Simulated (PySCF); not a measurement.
Gas-phase reaction: GeCl₄ → GeCl₂ + 2 Cl

Computed with PySCF and rigid-rotor harmonic-oscillator thermochemistry at 1 bar. † marks an energy on the PBE0/def2-TZVP geometry and frequencies; other levels use their own. CCSD(T) freezes the core. Open shells (unrestricted): Cl (multiplicity 2, electronic degeneracy 6); the rest are closed-shell singlets. Spin-orbit splitting is ignored; it lowers the true energy and changes the entropy of Cl. Ge: all electrons, no relativistic terms. CCSD(T) isn't extrapolated to the basis-set limit; its ΔH°(298 K) is 543.6 kJ in def2-SVP and 582.9 kJ in def2-TZVPP. The harmonic model lacks anharmonicity and excited electronic states, which grow with temperature; levels with a mode under 35 cm⁻¹ are left out.

ΔH° and ΔS° at 298 K: CCSD(T)/def2-TZVPP† 583 kJ, 283 J/K; HF/def2-TZVP† 434 kJ, 283 J/K; PBE/def2-SVP 578 kJ, 280 J/K.

### Question
With the heat capacities included, give log10 K (1 bar) at 500, 600, 800, 1000, 1200 K from CCSD(T)/def2-TZVPP†, HF/def2-TZVP†, PBE/def2-SVP.

### Answer
```
T (K)  CCSD(T)/def2-TZVPP†  HF/def2-TZVP†  PBE/def2-SVP
-----  -------------------  -------------  ------------
500                  -46.1          -30.6         -45.8
600                  -36.0          -23.1         -35.7
800                  -23.4          -13.7         -23.2
1000                 -15.8           -8.0         -15.7
1200                 -10.8           -4.3         -10.7
```
